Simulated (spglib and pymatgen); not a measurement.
**Y7HoO12 structure problem**

```
CELL_PARAMETERS angstrom
     -5.29771     5.29842     5.29880
      5.29771    -5.29842     5.29880
      5.29771     5.29842    -5.29880
ATOMIC_POSITIONS crystal
  Y  0.21750 0.75000 0.96750
  Y  0.28250 0.25000 0.53250
  Y  0.99920 0.99970 0.99950
  Y  0.50020 0.99970 0.50050
  Y  0.50080 0.50030 0.00050
  Y  0.99980 0.50030 0.49950
  Y  0.75000 0.46740 0.71740
  Y  0.25000 0.03260 0.78260
  Y  0.53290 0.28290 0.25000
  Y  0.96710 0.21710 0.75000
  Y  0.03210 0.78210 0.25000
  Y  0.46790 0.71790 0.75000
  Y  0.75000 0.96790 0.21790
  Y  0.25000 0.53210 0.28210
  Ho 0.71730 0.75000 0.46730
  Ho 0.78270 0.25000 0.03270
  O  0.48950 0.22810 0.45760
  O  0.27050 0.03190 0.04240
  O  0.01050 0.46810 0.73860
  O  0.22950 0.27190 0.76140
  O  0.04170 0.27030 0.03140
  O  0.73890 0.01030 0.46860
  O  0.45830 0.48970 0.22860
  O  0.76110 0.22970 0.27140
  O  0.23930 0.77080 0.72810
  O  0.54270 0.51120 0.77190
  O  0.26070 0.98880 0.53150
  O  0.95730 0.72920 0.96850
  O  0.03130 0.04230 0.27060
  O  0.27170 0.76070 0.22940
  O  0.46870 0.73930 0.01100
  O  0.22830 0.45770 0.48900
  O  0.77180 0.54370 0.51090
  O  0.53280 0.26090 0.98910
  O  0.72820 0.23910 0.77190
  O  0.96720 0.95630 0.72810
  O  0.98770 0.52980 0.25890
  O  0.77090 0.72880 0.24110
  O  0.51230 0.77120 0.54210
  O  0.72910 0.97020 0.95790
```

Task: What is the symmetry of this crystal? Give space group, standard cell and sites.

Result: Orthorhombic, point group 222, Pearson symbol oI80; the primitive cell holds 40 atoms. Sites, in one of the equivalent choices of origin:

Space group I2₁2₁2₁ (No. 24); a = 10.5954 Å, b = 10.5968 Å, c = 10.5976 Å, α = β = γ = 90.00°

```csv
atom,site,symmetry,x,y,z
Y,4b,.2.,0.2500,0.2825,0.0000
Y,8d,1,0.0000,0.0005,0.5003
Y,4a,2..,0.2174,0.5000,0.2500
Y,4c,..2,0.0000,0.2500,0.2829
Y,4c,..2,0.5000,0.2500,0.2179
Y,4a,2..,0.2821,0.0000,0.2500
Ho,4b,.2.,0.2500,0.2173,0.5000
O,8d,1,0.0981,0.3595,0.1300
O,8d,1,0.1300,0.0986,0.3597
O,8d,1,0.6298,0.0983,0.1410
O,8d,1,0.3592,0.1298,0.0985
O,8d,1,0.1414,0.6305,0.0977
O,8d,1,0.0995,0.1416,0.6293
```

The structure is the DFT-relaxed one (GGA, GGA+U or r2SCAN) of Materials Project entry mp-762307. (spglib and pymatgen; tolerance 0.01 Å.)
